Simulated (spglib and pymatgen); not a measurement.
## Ta(MnB$_{2}$)$_{2}$ in Immm

```cif
data_B8Mn4Ta2
_chemical_formula_sum 'Ta2 Mn4 B8'
_space_group_name_H-M_alt 'Immm'
_space_group_IT_number 71
_space_group_name_Hall '-I 2 2'
_cell_length_a 3.02376
_cell_length_b 3.16503
_cell_length_c 12.93692
_cell_angle_alpha 90.000
_cell_angle_beta 90.000
_cell_angle_gamma 90.000
loop_
_atom_site_label
_atom_site_type_symbol
_atom_site_symmetry_multiplicity
_atom_site_Wyckoff_symbol
_atom_site_fract_x
_atom_site_fract_y
_atom_site_fract_z
_atom_site_occupancy
Ta1 Ta 2 b 0.50000 0.00000 0.00000 1
Mn1 Mn 4 i 0.00000 0.00000 0.18772 1
B1 B 4 i 0.00000 0.00000 0.35497 1
B2 B 4 j 0.00000 0.50000 0.07113 1
```

Problem. Do the factor-group analysis of the Γ-point phonons.

Solution. Point group mmm, 7 atoms in the primitive cell, 21 modes. Γ = 3Ag + 3B2g + 3B3g + 4B1u + 4B2u + 4B3u. Acoustic: B1u + B2u + B3u. IR active: 3B1u + 3B2u + 3B3u. Raman active: 3Ag + 3B2g + 3B3g. Silent: none. (Labels as in phonopy's character tables, standard setting.)

Problem. Which tensor components does the point group allow?

Solution. 
| Quantity | Value |
|---|---|
| Point group | mmm |
| Centre of inversion | yes |
| Chiral (Sohncke) group | no |
| Spontaneous polarisation | forbidden |
| Dielectric tensor | 3 independent; non-zero ε11, ε22, ε33 |
| Piezoelectric tensor | all zero |
| Elastic tensor | 9 independent; non-zero C11, C12, C13, C22, C23, C33, C44, C55, C66 |

(Cartesian frame: a along x, b in the xy plane; Voigt indices.)

The structure is the DFT-relaxed one (GGA, GGA+U or r2SCAN) of Materials Project entry mp-1077930. Analysis: spglib and pymatgen, 0.01 Å.
